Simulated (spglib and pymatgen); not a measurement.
## NdCo3P2 in Pmmn

Space group Pmmn, origin choice 1 (No. 59); a = 3.767 Å, b = 10.660 Å, c = 12.403 Å, α = β = γ = 90.00°

| atom | site | symmetry | x | y | z |
|---|---|---|---|---|---|
| Nd | 2b | mm2 | 0.5000 | 0.0000 | 0.4789 |
| Nd | 4e | m.. | 0.5000 | 0.1812 | 0.2059 |
| Co | 2a | mm2 | 0.0000 | 0.0000 | 0.8422 |
| Co | 2a | mm2 | 0.0000 | 0.0000 | 0.2944 |
| Co | 2b | mm2 | 0.5000 | 0.0000 | 0.0091 |
| Co | 4e | m.. | 0.0000 | 0.1670 | 0.0025 |
| Co | 4e | m.. | 0.0000 | 0.2039 | 0.5696 |
| Co | 4e | m.. | 0.0000 | 0.3816 | 0.2898 |
| P | 2a | mm2 | 0.0000 | 0.0000 | 0.1124 |
| P | 2a | mm2 | 0.0000 | 0.0000 | 0.6601 |
| P | 4e | m.. | 0.0000 | 0.1929 | 0.3861 |
| P | 4e | m.. | 0.0000 | 0.3476 | 0.1059 |

**Question.** List all atoms of the conventional cell.

**Answer.** 36 atoms, in fractional coordinates:

```csv
atom,x,y,z
Nd,0.0000,0.5000,0.5211
Nd,0.5000,0.0000,0.4789
Nd,0.0000,0.3188,0.7941
Nd,0.0000,0.6812,0.7941
Nd,0.5000,0.1812,0.2059
Nd,0.5000,0.8188,0.2059
Co,0.0000,0.0000,0.8422
Co,0.5000,0.5000,0.1578
Co,0.0000,0.0000,0.2944
Co,0.5000,0.5000,0.7056
Co,0.0000,0.5000,0.9909
Co,0.5000,0.0000,0.0091
Co,0.0000,0.1670,0.0025
Co,0.0000,0.8330,0.0025
Co,0.5000,0.3330,0.9975
Co,0.5000,0.6670,0.9975
Co,0.0000,0.2039,0.5696
Co,0.0000,0.7961,0.5696
Co,0.5000,0.2961,0.4304
Co,0.5000,0.7039,0.4304
Co,0.0000,0.3816,0.2898
Co,0.0000,0.6184,0.2898
Co,0.5000,0.1184,0.7102
Co,0.5000,0.8816,0.7102
P,0.0000,0.0000,0.1124
P,0.5000,0.5000,0.8876
P,0.0000,0.0000,0.6601
P,0.5000,0.5000,0.3399
P,0.0000,0.1929,0.3861
P,0.0000,0.8071,0.3861
P,0.5000,0.3071,0.6139
P,0.5000,0.6929,0.6139
P,0.0000,0.3476,0.1059
P,0.0000,0.6524,0.1059
P,0.5000,0.1524,0.8941
P,0.5000,0.8476,0.8941
```

The structure is the DFT-relaxed one (GGA, GGA+U or r2SCAN) of Materials Project entry mp-1197357. Analysis: spglib and pymatgen, 0.01 Å.
